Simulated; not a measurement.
Input and output of a self-consistent single point for Rb₂Te (Fm-3m, 3 atoms in the cell) (unnamed code).

Method of the run: HSE06, default PAW files made with PBE (plane waves; the unnamed code).

```
Rb2Te
1.0
    0.00000     4.34532     4.34532
    4.34532     0.00000     4.34532
    4.34532     4.34532     0.00000
Rb Te
2 1
Direct
  0.25000   0.25000   0.25000
  0.75000   0.75000   0.75000
  0.00000   0.00000   0.00000
```

Reference input (self-consistent single point, DFT, HSE06, plane waves, default PAW files made with PBE): basis.ecutwfc = 30.9 Ry; kpoints.mp_grid.grid = 5 5 5; hamiltonian.xc = hse06; hamiltonian.pseudopotentials = {kind: paw} (the program's default PAW files); scf.occupations.method = fixed. This run's input differs from it in these lines:

```diff
@@ -18,2 +18,3 @@
   occupations: { method: fixed }
+  exx: { singularity: none }
 output:
```

Output (repeated stretches shortened):

```
   [... inner SCF lines left out ...]
SCF 1 stopped early in 3 iterations: F = -13517.685060 eV  dr2 = 5.65e-6
Functional: x = pbe(κ = 0.804, μ = 0.2195149727645171) + 0.25 (exact − pbe) at short range (hse, ω = 0.20786987370883472 Å⁻¹), c = pbe(β = 0.06672455060314922); HSE06 as pw.x's `hse` composes it (authors' and Libxc's form: `xc: wpbeh`)
Exchange kernel: α = 0.2500, screened, ω = 0.2079 Å⁻¹ (finite q→0 limit …
SCF 2 stopped early in 7 iterations: F = -13527.311074 eV  dr2 = 1.21e-7
hybrid outer 1: dexx = +4.142e-3 eV, tail = 4.44e-5 eV
Exchange kernel: α = 0.2500, screened, ω = 0.2079 Å⁻¹ (finite q→0 limit …
SCF 3 converged in 4 iterations: F = -13527.311129 eV  dr2 = 4.90e-10
hybrid outer 2: dexx = +9.145e-8 eV, tail = 3.69e-9 eV, Δε = 1.26e-3 eV (about 3.48e-5 eV left of the loop's levels)
solve of the band table under the exchange operator …
hybrid SCF converged: 2 outer / 11 inner (+3 warm-up), last move |dexx| = 9.14e-8 eV, tail = 3.69e-9 eV
Stability not checked (fock_operator)
Free energy (F): -13527.311129 eV
Frozen-core exchange: fock
Internal energy: -13527.311129 eV  (E = F + TS)
E sigma→0 (E₀):  -13527.311129 eV
Fermi energy:    1.974663 eV
--- Forces (eV/Å), atoms counted from 1 ---
  atom   1  Rb    -0.00000000    -0.00000000    -0.00000000
   [... zero for the other atoms too ...]
--- Stress (GPa, compression-positive) ---
       -0.511980      -0.000000       0.000000
       -0.000000      -0.511980       0.000000
        0.000000      -0.000000      -0.511980
  P = ⅓ Tr σ = -0.5120 GPa (-5.120 kbar)
  The stress holds the Pulay correction. Without it, at fixed plane waves, as pw.x and ABINIT print it: P = -0.5180 GPa
```

The run converged, with 14 iterations in all over 3 SCF loops. Against the reference run the pressure stays at -0.51 GPa and the gap on the mesh stays at 2.575 eV.

The starting cell comes from a database of computed structures (which also holds hypothetical and non-ambient phases and stackings), without a prior relaxation at this level. Its lattice was rescaled by a random factor within 2.5 % of one. Spin-orbit coupling is off. The unnamed code's pressure includes its estimate of the finite-basis (Pulay) stress.

Cost on one core of a shared machine: roughly 90 s.

Keys are those of the unnamed code.
